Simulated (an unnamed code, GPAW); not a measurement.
# Geometry or basis: what sets the conductance of naphthalene-2,6-dithiol between two Pt chains, part 2 of 3

Wanted: T(E) of naphthalene-2,6-dithiol between two Pt chains at a relaxed geometry in two programs, beside the unrelaxed structure.

GPAW 26.7.0 and the unnamed code; unnamed-code plane waves; relaxation of the junction with the lead ends held; PAW set soft_1 (the session's first sound run).

So far, transmission at the Fermi level (one spin): step 3 (plane-wave reference (PBE)) 0.539.

### 4. Double-zeta polarised basis

The script solves lead and junction separately, takes H and S in the orbital basis, and joins semi-infinite leads through their self-energies; the dzp basis is the working standard.

This step: GPAW LCAO, PAW setups; Landauer transmission from Green's functions with principal layers (ASE), zero bias (GPAW 26.7.0).

The input, run.py:

```python
import json
import numpy as np
from ase import Atoms
from ase.transport.calculators import TransportCalculator
from gpaw import GPAW, FermiDirac
from gpaw.lcao.tools import get_lcao_hamiltonian
from scipy.linalg import eigh

# The junction with lead layers at both ends, along the third cell vector
device = Atoms(
    ['Pt', 'Pt', 'Pt', 'Pt', 'Pt', 'Pt', 'Pt', 'Pt', 'S', 'H', 'C', 'C', 'H', 'C', 'H', 'C', 'C', 'C', 'C', 'H', 'C', 'H', 'C', 'C', 'H', 'S', 'Pt', 'Pt', 'Pt', 'Pt', 'Pt', 'Pt', 'Pt', 'Pt'],
    positions=[
        [6.42366, 4.66008, 1.20000],
        [6.42366, 4.66008, 3.60000],
        [6.42366, 4.66008, 6.00000],
        [6.42366, 4.66008, 8.40000],
        [6.42366, 4.66008, 10.80000],
        [6.42366, 4.66008, 13.20000],
        [5.22217, 5.17154, 15.19287],
        [5.77965, 4.81964, 17.52062],
        [4.56638, 4.93656, 19.31455],
        [7.35958, 4.99909, 20.56874],
        [5.22818, 4.99241, 20.93438],
        [6.57608, 5.00069, 21.32804],
        [3.16988, 5.01235, 21.64872],
        [4.21645, 5.01028, 21.95449],
        [9.08525, 5.03986, 22.36084],
        [6.93415, 5.01374, 22.68888],
        [8.29790, 5.02851, 23.11627],
        [4.54762, 5.01510, 23.28365],
        [5.91144, 5.01099, 23.71099],
        [3.76023, 5.02228, 24.03908],
        [8.62903, 5.02869, 24.44547],
        [9.67555, 5.03895, 24.75124],
        [6.26951, 5.00319, 25.07183],
        [7.61743, 5.00562, 25.46567],
        [5.48599, 4.99731, 25.83107],
        [8.27914, 4.95920, 27.08578],
        [7.06582, 4.82956, 28.87921],
        [7.62238, 5.18406, 31.20670],
        [6.42366, 4.66008, 33.19799],
        [6.42366, 4.66008, 35.59799],
        [6.42366, 4.66008, 37.99799],
        [6.42366, 4.66008, 40.39799],
        [6.42366, 4.66008, 42.79799],
        [6.42366, 4.66008, 45.19799]],
    cell=[[12.84733, 0.0, 0.0], [0.0, 9.32015, 0.0], [0.0, 0.0, 46.39799]],
    pbc=True)

# One principal layer of the lead: the first 5 atoms of the device
lead = Atoms(
    ['Pt', 'Pt', 'Pt', 'Pt', 'Pt'],
    positions=[
        [6.42366, 4.66008, 1.20000],
        [6.42366, 4.66008, 3.60000],
        [6.42366, 4.66008, 6.00000],
        [6.42366, 4.66008, 8.40000],
        [6.42366, 4.66008, 10.80000]],
    cell=[[12.84733, 0.0, 0.0], [0.0, 9.32015, 0.0], [0.0, 0.0, 12.0]],
    pbc=True)

settings = dict(mode='lcao', basis='dzp', xc='PBE', h=0.2,
                occupations=FermiDirac(0.1), maxiter=250,
                mixer=dict(beta=0.1, nmaxold=8, weight=100.0),
                convergence=dict(density=0.0001))
energies = np.arange(-2, 2 + 1e-9, 0.025)
eta = 0.0001
n1, n2 = 1, 1
# k and -k transmit alike, so half of the mesh across the current serves
mesh = [(i, j) for i in range(n1) for j in range(n2) if (i, j) <= (-i % n1, -j % n2)]
weights = np.array([1 if (i, j) == (-i % n1, -j % n2) else 2 for i, j in mesh]) / (n1 * n2)


def ground_state(atoms, size, txt):
    atoms.calc = GPAW(kpts={'size': size, 'gamma': True}, symmetry={'tolerance': 1e-3}, txt=txt, **settings)
    atoms.get_potential_energy()
    return atoms.calc.get_fermi_level()


def blocks(atoms, fermi, points, nz, cells):
    """H - E_F S and S between cell 0 and the cells above it, at each point across the current."""
    kz = np.arange(nz) / nz
    calc = atoms.calc.fixed_density(kpts=[(*k, z) for k in points for z in kz], symmetry='off', txt=None)
    H, S = get_lcao_hamiltonian(calc)
    H = (H - fermi * S).reshape(len(H), len(points), nz, *S.shape[1:])
    S = S.reshape(H.shape[1:])
    phases = [np.exp(-2j * np.pi * kz * R) / nz for R in cells]
    return [(np.einsum('skzij,z->ksij', H, p), np.einsum('kzij,z->kij', S, p)) for p in phases]


def pair(a, b):
    return np.block([[a, b], [b.T.conj(), a]])


def count_channels(h, s, cells, nk=240):
    """Half the number of times that the lead's bands cross each energy, unfolded to its shortest repeat."""
    b = len(h) // cells
    bands = []
    for k in (np.arange(nk + 1) + 0.5) / nk:
        hk, sk = h[:b, :b].copy(), s[:b, :b].copy()
        for R in range(1, cells):
            phase, block = np.exp(2j * np.pi * k * R), slice(R * b, (R + 1) * b)
            hk += h[:b, block] * phase + (h[:b, block] * phase).T.conj()
            sk += s[:b, block] * phase + (s[:b, block] * phase).T.conj()
        w, u = eigh(sk)
        x = u[:, w > 1e-5] / w[w > 1e-5]**0.5  # drop near-dependent combinations
        bands.append(np.r_[eigh(x.T.conj() @ hk @ x, eigvals_only=True), [1e9] * (w <= 1e-5).sum()])
    below = np.array(bands)[:, :, None] < energies
    return (below[1:] != below[:-1]).sum((0, 1)) / 2


fermi_lead = ground_state(lead, (1, 1, 10), 'lead.txt')
fermi_device = ground_state(device, (1, 1, 2), 'device.txt')
T, channels, eigen, tail, misfit, shifts = [], [], [], 0.0, 0.0, []
for first in range(0, len(mesh), 96):
    points = [(i / n1, j / n2) for i, j in mesh[first:first + 96]]
    (H0k, S0k), (H1k, S1k), (H2k, _) = blocks(lead, fermi_lead, points, 5, range(3))
    [(Hk, Sk)] = blocks(device, fermi_device, points, 2, [0])
    tail = max(tail, abs(H2k).max())
    for H0, S0, H1, S1, H, S in zip(H0k, S0k, H1k, S1k, Hk, Sk):
        n = len(S0)
        # Shift the lead onto the potential of the device's first layer
        shift = ((H[:, 0, 0] - H0[:, 0, 0]) / S0[0, 0]).real.mean()
        shifts.append(shift)
        misfit = max(misfit, abs(H[:, :n, :n] - H0 - shift * S0).max())
        Tk, Ck, Ek = [], [], []
        for s in range(len(H)):
            t = s % len(H0)  # a lead without moments serves both spins
            h1, s1 = pair(H0[t] + shift * S0, H1[t] + shift * S1), pair(S0, S1)
            leads = dict(h1=h1, s1=s1, energies=energies, eta=eta, eta1=eta, eta2=eta)
            calc = TransportCalculator(h=H[s], s=S, eigenchannels=3, **leads)
            Tk.append(calc.get_transmission())
            Ek.append(np.sort(calc.eigenchannels_ne, axis=0)[::-1])
            Ck.append(count_channels(h1, s1, 10))
        T.append(Tk)
        channels.append(Ck)
        eigen.append(Ek)
T, channels = np.array(T), np.array(channels)
mean, open_channels = np.einsum('kse,k->se', T, weights), np.einsum('kse,k->se', channels, weights)

print(f'basis functions: device {len(S)}, principal layer {n}')
print(f'Fermi level: lead {fermi_lead:.4f} eV, device {fermi_device:.4f} eV; lead shifted by {np.mean(shifts):.4f} eV')
print(f'largest coupling past the next layer {tail:.2e} eV, largest misfit of the first layer {misfit:.3f} eV')
print('  E-E_F (eV)   ' + 'T (one spin)  channels')
for e, t, c in zip(energies, mean.T, open_channels.T):
    print(f'{e:10.3f}  ', *[f'{x:11.4e}' for x in t], *[f'{x:9.4f}' for x in c])

kT = 8.617333e-5 * 300
fine = np.linspace(energies[0], energies[-1], 4001)
both = np.exp(np.interp(fine, energies, np.log(np.maximum(mean.sum(0) * 2 / len(mean), 1e-30))))
fermi = lambda mu: 1 / (1 + np.exp(np.clip((fine - mu) / kT, -200, 200)))
slope = fermi(0) * (1 - fermi(0)) / kT
G = np.trapezoid(both * slope, fine) / 2
seebeck = -np.trapezoid(both * slope * fine, fine) / (2 * G * 300) * 1e6
print(f'conductance at 300 K: {G:.5g} G0 a cell; thermopower {seebeck:.4g} uV/K')
bias = [0.1, 0.2, 0.5, 1.0, 1.5, 2.0]
current = [38.74 * np.trapezoid(both * (fermi(V / 2) - fermi(-V / 2)), fine) for V in bias]
for V, I in zip(bias, current):
    print(f'current from the zero-bias T(E) at {V} V: {I:.5g} uA')
zero = abs(energies).argmin()
json.dump(dict(energies=energies.tolist(), T=mean.tolist(), channels=open_channels.tolist(), G=G, seebeck=seebeck,
               bias=bias, current=current, tail=tail, misfit=misfit, shift=np.mean(shifts), n_device=len(S), n_lead=n,
               fermi=[fermi_lead, fermi_device], energy=device.get_potential_energy(),
               moments=device.get_magnetic_moments().tolist(), mesh=mesh, weights=weights.tolist(),
               T_k=T[:, :, zero].tolist(), eigen=np.array(eigen[0]).tolist()), open('result.json', 'w'))
```

The run is started by

```
$ OMP_NUM_THREADS=1 OPENBLAS_NUM_THREADS=1 python run.py
```

This step gave:

* conductance: 0.5437 G₀
* thermopower: 49.88 μV/K
* largest coupling past the next principal layer: 8.09e-6 eV
* largest misfit of the first principal layer: 0.09427 eV
* shift that aligns the lead: -0.003658 eV
* basis functions of the junction: 618
* basis functions of a principal layer: 135
* transmission at the Fermi level (one spin): 0.4996

One spin. The transmission, zone mean by energy, zero at the Fermi level:

```csv
energy (eV),"transmission, zone mean"
-2.000,0.902
-1.900,0.853
-1.800,0.781
-1.700,0.636
-1.600,0.375
-1.500,0.0814
-1.400,0.0150
-1.300,0.598
-1.250,0.958
-1.200,0.152
-1.100,0.0535
-1.000,0.0834
-0.900,0.161
-0.800,0.276
-0.700,0.355
-0.600,0.495
-0.500,0.681
-0.400,0.995
-0.300,0.985
-0.200,0.704
-0.100,0.992
0.000,0.500
0.100,0.287
0.200,0.420
0.275,0.989
0.300,0.815
0.400,0.0601
0.500,0.0116
0.600,0.00365
0.700,0.00134
0.800,3.2e-4
0.900,1.1e-4
1.000,4.8e-5
1.100,2.4e-5
1.200,1.3e-5
1.300,7.8e-6
1.400,5.1e-6
1.500,3.6e-6
1.600,2.7e-6
1.700,2.2e-6
1.800,1.9e-6
1.900,1.9e-6
2.000,2.1e-6
```

Not self-consistent under bias; the bias window is split evenly. Current through one cell, from the zero-bias transmission against bias:

```csv
bias (V),"current through one cell, from the zero-bias transmission (μA)"
0.100,4.29
0.200,8.85
0.500,23.5
1.000,46.5
1.500,55.7
2.000,59.5
```

The transmission of the three most open eigenchannels by energy, zero at the Fermi level:

```csv
energy (eV),channel 1,channel 2,channel 3
-2.000,0.902,3.7e-4,8.0e-7
-1.800,0.780,0.00109,3.6e-6
-1.600,0.367,0.00831,2.3e-4
-1.400,0.0146,2.1e-4,1.9e-4
-1.200,0.151,3.7e-4,9.4e-5
-1.000,0.0824,9.9e-4,3.1e-5
-0.800,0.276,9.2e-5,3.1e-5
-0.600,0.495,4.6e-5,2.5e-5
-0.400,0.994,6.5e-5,1.3e-5
-0.200,0.704,3.0e-5,2.4e-5
0.000,0.500,1.5e-5,9.3e-7
0.200,0.420,7.6e-6,1.8e-7
0.400,0.0601,4.0e-6,4.5e-8
0.600,0.00365,2.6e-6,9.8e-9
0.800,3.2e-4,0,0
1.000,4.8e-5,0,0
```

At the Fermi level T is 0.500 against 0.539 in plane waves. Couplings past the next layer reach 8.1e-6 eV, small enough to drop; the matrix elements of the cell's first layer differ from the bulk lead's by up to 0.094 eV. That layer keeps its own values in the calculation, and only beyond it is the lead taken as perfect. The Fermi levels of lead and junction count from different zeros of potential, one for each periodic cell; with both set to zero, the small remaining shift is what aligns them. Without spin-orbit coupling, which is large for these atoms, channel counts and T are those of the scalar-relativistic bands. By hand: G = 0.5437 × 77.48 μS = 42.1 μS, a resistance of 23.7 kΩ; at 0.1 V a linear junction would pass 4.21 μA, and the integral over the bias window gives 4.29 μA. Mott's formula, S = -(π²/3)(k_B²T/e) d ln T/dE, has the prefactor 7.33 μV/K·eV at 300 K; T = 0.6382 at -0.025 eV and 0.4036 at 0.025 eV give a slope of -9.16 per eV and S = 67.1 μV/K, beside 49.9 μV/K from the thermal integral, which interpolates the same grid.

### 5. Single-zeta polarised basis

One radial function a shell plus polarisation makes the matrices smaller; the question is what that costs.

run.py: that of step 4 with these lines changed.

```diff
@@ -61,3 +61,3 @@
 
-settings = dict(mode='lcao', basis='dzp', xc='PBE', h=0.2,
+settings = dict(mode='lcao', basis='szp(dzp)', xc='PBE', h=0.2,
                 occupations=FermiDirac(0.1), maxiter=250,
```

This step gave:

```yaml
conductance: 0.4775 G₀
thermopower: 46.17 μV/K
largest_coupling_past_the_next_principal_layer: 8.13e-6 eV
largest_misfit_of_the_first_principal_layer: 0.1044 eV
shift_that_aligns_the_lead: -0.003147 eV
basis_functions_of_the_junction: 372
basis_functions_of_a_principal_layer: 75
transmission_at_the_fermi_level_one_spin: 0.4233
```

One spin. Table of transmission, zone mean by energy, zero at the Fermi level:

energy (eV), transmission, zone mean and a bar:
```
   -2.000      0.359 ###########
   -1.900      0.151 #####
   -1.800      0.011 
   -1.700      0.541 ################
   -1.600      0.965 #############################
   -1.550      0.999 ##############################
   -1.500      0.952 #############################
   -1.400      0.711 #####################
   -1.300      0.263 ########
   -1.200      0.041 #
   -1.100      0.023 #
   -1.000      0.037 #
   -0.900      0.084 ###
   -0.800      0.181 #####
   -0.700      0.301 #########
   -0.600      0.470 ##############
   -0.500      0.712 #####################
   -0.425      0.990 ##############################
   -0.400      0.989 ##############################
   -0.300      0.977 #############################
   -0.200      0.725 ######################
   -0.125      0.979 #############################
   -0.100      0.978 #############################
    0.000      0.423 #############
    0.100      0.320 ##########
    0.200      0.787 ########################
    0.225      0.991 ##############################
    0.300      0.191 ######
    0.400      0.021 #
    0.500      0.005 
    0.600      0.002 
    0.700      0.001 
    0.800      0.000 
    0.900      0.000 
    1.000      0.000 
    1.100      0.000 
    1.200      0.000 
    1.300      0.000 
    1.400      0.000 
    1.500      0.000 
    1.600      0.000 
    1.700      0.000 
    1.800      0.000 
    1.900      0.000 
    2.000      0.000
```

The conductance, 0.478 G₀, lies 12 % below that of the dzp run.

### 6. Minimal basis

One function for each valence shell of the setup, as for a first survey of a large system.

run.py: that of step 5 with these lines changed.

```diff
@@ -61,3 +61,3 @@
 
-settings = dict(mode='lcao', basis='szp(dzp)', xc='PBE', h=0.2,
+settings = dict(mode='lcao', basis='sz(dzp)', xc='PBE', h=0.2,
                 occupations=FermiDirac(0.1), maxiter=250,
```

This step gave:

| Item | Value |
| --- | --- |
| conductance | 0.5198 G₀ |
| thermopower | 36.86 μV/K |
| largest coupling past the next principal layer | 8.11e-6 eV |
| largest misfit of the first principal layer | 0.05580 eV |
| shift that aligns the lead | -9.22e-4 eV |
| basis functions of the junction | 246 |
| basis functions of a principal layer | 60 |
| transmission at the Fermi level (one spin) | 0.4569 |

One spin. The transmission, zone mean by energy, zero at the Fermi level:

energy (eV), transmission, zone mean and a bar:
```
   -2.000      0.122 ####
   -1.900      0.785 ########################
   -1.800      0.993 ##############################
   -1.775      0.998 ##############################
   -1.700      0.977 #############################
   -1.600      0.902 ###########################
   -1.500      0.819 #########################
   -1.400      0.558 #################
   -1.300      0.281 ########
   -1.200      0.051 ##
   -1.100      0.024 #
   -1.000      0.021 #
   -0.900      0.037 #
   -0.800      0.072 ##
   -0.700      0.122 ####
   -0.600      0.223 #######
   -0.500      0.418 #############
   -0.400      0.937 ############################
   -0.350      0.995 ##############################
   -0.300      0.991 ##############################
   -0.200      0.719 ######################
   -0.100      0.991 ##############################
    0.000      0.457 ##############
    0.100      0.434 #############
    0.175      0.965 #############################
    0.200      0.874 ##########################
    0.300      0.057 ##
    0.400      0.009 
    0.500      0.003 
    0.600      0.001 
    0.700      0.000 
    0.800      0.000 
    0.900      0.000 
    1.000      0.000 
    1.100      0.000 
    1.200      0.000 
    1.300      0.000 
    1.400      0.000 
    1.500      0.000 
    1.600      0.000 
    1.700      0.000 
    1.800      0.000 
    1.900      0.003 
    2.000      0.000
```

The conductance, 0.520 G₀, lies 4.4 % below that of the dzp run.

### 7. revPBE in the dzp basis: xc = "revPBE"

Back in the dzp basis, the functional changes from PBE to revPBE, to set the spread between functionals beside that between bases.

run.py: that of step 6 with these lines changed.

```diff
@@ -61,3 +61,3 @@
 
-settings = dict(mode='lcao', basis='sz(dzp)', xc='PBE', h=0.2,
+settings = dict(mode='lcao', basis='dzp', xc='revPBE', h=0.2,
                 occupations=FermiDirac(0.1), maxiter=250,
```

Numbers from this step:

```yaml
conductance: 0.5427 G₀
thermopower: 49.04 μV/K
largest_coupling_past_the_next_principal_layer: 8.03e-6 eV
largest_misfit_of_the_first_principal_layer: 0.1005 eV
shift_that_aligns_the_lead: -0.002933 eV
basis_functions_of_the_junction: 618
basis_functions_of_a_principal_layer: 135
transmission_at_the_fermi_level_one_spin: 0.4987
```

One spin. Table of transmission, zone mean by energy, zero at the Fermi level:

```csv
energy (eV),"transmission, zone mean"
-2.000,0.905
-1.900,0.856
-1.800,0.782
-1.700,0.634
-1.600,0.355
-1.500,0.0748
-1.400,0.0173
-1.300,0.640
-1.275,0.939
-1.200,0.145
-1.100,0.0536
-1.000,0.0874
-0.900,0.169
-0.800,0.288
-0.700,0.370
-0.600,0.509
-0.500,0.696
-0.400,0.993
-0.300,0.981
-0.200,0.702
-0.100,0.994
0.000,0.499
0.100,0.293
0.200,0.438
0.275,0.993
0.300,0.765
0.400,0.0571
0.500,0.0111
0.600,0.00349
0.700,0.00125
0.800,3.1e-4
0.900,1.1e-4
1.000,4.9e-5
1.100,2.4e-5
1.200,1.3e-5
1.300,7.6e-6
1.400,4.9e-6
1.500,3.4e-6
1.600,2.5e-6
1.700,2.0e-6
1.800,1.8e-6
1.900,1.7e-6
2.000,1.9e-6
```

The conductance equals that of the dzp run to 0.2 %.

### 8. Without the relaxation: geometry = "as built"

The dzp basis with PBE on the structure as first built shows what the relaxation was worth.

run.py: that of step 7 with these lines changed.

```diff
@@ -18,24 +18,24 @@
         [6.42366, 4.66008, 13.20000],
-        [5.22217, 5.17154, 15.19287],
-        [5.77965, 4.81964, 17.52062],
-        [4.56638, 4.93656, 19.31455],
-        [7.35958, 4.99909, 20.56874],
-        [5.22818, 4.99241, 20.93438],
-        [6.57608, 5.00069, 21.32804],
-        [3.16988, 5.01235, 21.64872],
-        [4.21645, 5.01028, 21.95449],
-        [9.08525, 5.03986, 22.36084],
-        [6.93415, 5.01374, 22.68888],
-        [8.29790, 5.02851, 23.11627],
-        [4.54762, 5.01510, 23.28365],
-        [5.91144, 5.01099, 23.71099],
-        [3.76023, 5.02228, 24.03908],
-        [8.62903, 5.02869, 24.44547],
-        [9.67555, 5.03895, 24.75124],
-        [6.26951, 5.00319, 25.07183],
-        [7.61743, 5.00562, 25.46567],
-        [5.48599, 4.99731, 25.83107],
-        [8.27914, 4.95920, 27.08578],
-        [7.06582, 4.82956, 28.87921],
-        [7.62238, 5.18406, 31.20670],
+        [6.42366, 4.66008, 15.60000],
+        [6.42366, 4.66008, 18.00000],
+        [4.94772, 6.06333, 19.17259],
+        [7.46046, 6.06840, 20.62931],
+        [5.32428, 6.05582, 20.91173],
+        [6.65020, 6.05976, 21.35514],
+        [3.25000, 6.07015, 21.51582],
+        [4.28702, 6.06399, 21.84380],
+        [9.10504, 6.06934, 22.47995],
+        [6.95077, 6.06009, 22.72820],
+        [8.27726, 6.06407, 23.18598],
+        [4.57006, 6.06407, 23.21202],
+        [5.89655, 6.06009, 23.66980],
+        [3.74228, 6.06934, 23.91804],
+        [8.56031, 6.06398, 24.55419],
+        [9.59732, 6.07015, 24.88217],
+        [6.19712, 6.05976, 25.04285],
+        [7.52304, 6.05582, 25.48627],
+        [5.38686, 6.06841, 25.76868],
+        [7.89960, 6.06334, 27.22541],
+        [6.42366, 4.66008, 28.39799],
+        [6.42366, 4.66008, 30.79799],
         [6.42366, 4.66008, 33.19799],
@@ -61,3 +61,3 @@
 
-settings = dict(mode='lcao', basis='dzp', xc='revPBE', h=0.2,
+settings = dict(mode='lcao', basis='dzp', xc='PBE', h=0.2,
                 occupations=FermiDirac(0.1), maxiter=250,
```

Numbers from this step:

- conductance: 0.6559 G₀
- thermopower: 41.04 μV/K
- largest coupling past the next principal layer: 8.09e-6 eV
- largest misfit of the first principal layer: 0.08869 eV
- shift that aligns the lead: -0.002388 eV
- transmission at the Fermi level (one spin): 0.6506

One spin. The transmission, zone mean by energy, zero at the Fermi level:

energy (eV), transmission, zone mean and a bar:
```
   -2.000      0.993 ##############################
   -1.800      0.920 ############################
   -1.600      0.643 ###################
   -1.400      0.008 
   -1.200      0.123 ####
   -1.100      0.975 #############################
   -1.000      0.456 ##############
   -0.800      0.362 ###########
   -0.600      0.634 ###################
   -0.500      0.910 ###########################
   -0.400      0.675 ####################
   -0.325      0.962 #############################
   -0.200      0.508 ###############
   -0.075      0.986 ##############################
    0.000      0.651 ####################
    0.200      0.166 #####
    0.400      0.076 ##
    0.600      0.046 #
    0.800      0.057 ##
    1.000      0.064 ##
    1.200      0.052 #
    1.400      0.040 #
    1.600      0.034 #
    1.800      0.037 #
    2.000      0.065 ##
```

The conductance, 0.656 G₀, lies 21 % above that of the dzp run.

(Part 2 of 3 ends here.)

[Logs are printed without paths, hosts, clocks, repeated set-up lines and the standing remarks that a program may print on its own settings, such as how far it seeks lower states.]

[Hosts, paths, dates, database ids (printed as entryN), source tags and the programs' standing remarks are cut or masked in the printed files.]
